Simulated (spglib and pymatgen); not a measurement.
**CeIn₇Pt₂: a form to analyse**

```cif
data_Ce2In14Pt4
_chemical_formula_sum 'Ce2 In14 Pt4'
_space_group_name_H-M_alt 'I4/mmm'
_space_group_IT_number 139
_space_group_name_Hall '-I 4 2'
_cell_length_a 4.67379
_cell_length_b 4.67379
_cell_length_c 21.66179
_cell_angle_alpha 90.000
_cell_angle_beta 90.000
_cell_angle_gamma 90.000
loop_
_atom_site_label
_atom_site_type_symbol
_atom_site_symmetry_multiplicity
_atom_site_Wyckoff_symbol
_atom_site_fract_x
_atom_site_fract_y
_atom_site_fract_z
_atom_site_occupancy
Ce1 Ce 2 b 0.00000 0.00000 0.50000 1
In1 In 2 a 0.00000 0.00000 0.00000 1
In2 In 4 d 0.00000 0.50000 0.25000 1
In3 In 8 g 0.00000 0.50000 0.10577 1
Pt1 Pt 4 e 0.00000 0.00000 0.32542 1
```

### Question
List the strongest reflections for Fe Kα radiation (λ = 1.93735 Å).

### Answer
Simulated powder pattern, Fe Kα, λ = 1.93735 Å (kinematic, ideal powder, no thermal factors, no anomalous dispersion; the 30 strongest lines at most, above 1 %, up to 2θ = 90°):

```csv
2θ (°),I/Imax (%),hkl
10.26,4.9,(002)
24.48,15,(101)
28.59,35,(103)
35.50,13,(105)
35.69,3.4,(112)
40.17,11,(114)
41.92,4.9,(008)
46.83,100,(116)
48.98,58,(200)
53.13,2.5,(0 0 10)
53.83,5.5,(109)
55.10,14,(118)
55.50,3.6,(211)
57.69,11,(213)
61.94,5.7,(215)
64.52,3.9,(1 0 11)
64.91,4.1,(0 0 12)
66.40,5.0,(208)
71.78,19,(220)
75.14,3.7,(2 0 10)
75.39,3.1,(1 1 12)
75.73,4.3,(219)
77.52,2.9,(0 0 14)
79.00,2.4,(303)
82.71,1.4,(305)
85.04,4.0,(2 1 11)
85.39,8.2,(2 0 12)
85.59,2.6,(314)
86.75,2.5,(228)
87.46,4.3,(1 1 14)
```

Structure: Materials Project mp-1078439, relaxed with DFT. By spglib and pymatgen, symprec 0.01 Å.
